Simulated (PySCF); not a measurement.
Gas-phase reaction: PH3 + 2 O = HPO2 + 2 H

Computed with PySCF and rigid-rotor harmonic-oscillator thermochemistry at 1 bar. † marks an energy on the PBE0/def2-TZVP geometry and frequencies; other levels use their own. MP2 and CCSD(T) freeze the core. Open shells (unrestricted): O (multiplicity 3, electronic degeneracy 9), H (multiplicity 2); the rest are closed-shell singlets. Spin-orbit splitting is ignored; it lowers the true energy and changes the entropy of O. HPO2: computed as isolated molecules; such fragments, hydroxides, amides, oligomers or adducts are transient or little studied in the gas. MP2 isn't extrapolated to the basis-set limit; its ΔH°(298 K) is -487.1 kJ in def2-SVP and -590.0 kJ in def2-TZVPP. CCSD(T) isn't extrapolated to the basis-set limit; its ΔH°(298 K) is -387.0 kJ in def2-SVP and -480.9 kJ in def2-TZVPP. The harmonic model lacks anharmonicity and excited electronic states, which grow with temperature; levels with a mode under 35 cm⁻¹ are left out. Internal rotation in HPO2 is treated as a harmonic vibration of one conformer, which makes the entropy rough.

```json
[
 {"level": "BLYP/def2-TZVP†", "ΔE electronic, kJ": "-531", "ΔH°(298 K), kJ": "-545", "ΔS°(298 K), J/K": "-43", "ΔG°(600 K), kJ": "-521"},
 {"level": "CCSD(T)/def2-TZVPP†", "ΔE electronic, kJ": "-466", "ΔH°(298 K), kJ": "-481", "ΔS°(298 K), J/K": "-43", "ΔG°(600 K), kJ": "-457"},
 {"level": "HF/def2-TZVP†", "ΔE electronic, kJ": "-149", "ΔH°(298 K), kJ": "-163", "ΔS°(298 K), J/K": "-43", "ΔG°(600 K), kJ": "-139"},
 {"level": "M06-2X/def2-TZVP†", "ΔE electronic, kJ": "-513", "ΔH°(298 K), kJ": "-527", "ΔS°(298 K), J/K": "-43", "ΔG°(600 K), kJ": "-503"},
 {"level": "MP2/def2-SVP†", "ΔE electronic, kJ": "-472", "ΔH°(298 K), kJ": "-487", "ΔS°(298 K), J/K": "-43", "ΔG°(600 K), kJ": "-463"},
 {"level": "PBE0/def2-QZVP†", "ΔE electronic, kJ": "-500", "ΔH°(298 K), kJ": "-515", "ΔS°(298 K), J/K": "-43", "ΔG°(600 K), kJ": "-491"},
 {"level": "PBE0/def2-SVP†", "ΔE electronic, kJ": "-437", "ΔH°(298 K), kJ": "-452", "ΔS°(298 K), J/K": "-43", "ΔG°(600 K), kJ": "-428"},
 {"level": "PBE0/def2-TZVP", "ΔE electronic, kJ": "-491", "ΔH°(298 K), kJ": "-506", "ΔS°(298 K), J/K": "-43", "ΔG°(600 K), kJ": "-482"},
 {"level": "LDA/def2-TZVP†", "ΔE electronic, kJ": "-712", "ΔH°(298 K), kJ": "-727", "ΔS°(298 K), J/K": "-43", "ΔG°(600 K), kJ": "-703"},
 {"level": "ωB97M-V/def2-TZVP†", "ΔE electronic, kJ": "-512", "ΔH°(298 K), kJ": "-527", "ΔS°(298 K), J/K": "-43", "ΔG°(600 K), kJ": "-503"}
]
```
ΔH° is lowest at LDA/def2-TZVP† and highest at HF/def2-TZVP†. No reference value is set beside these.
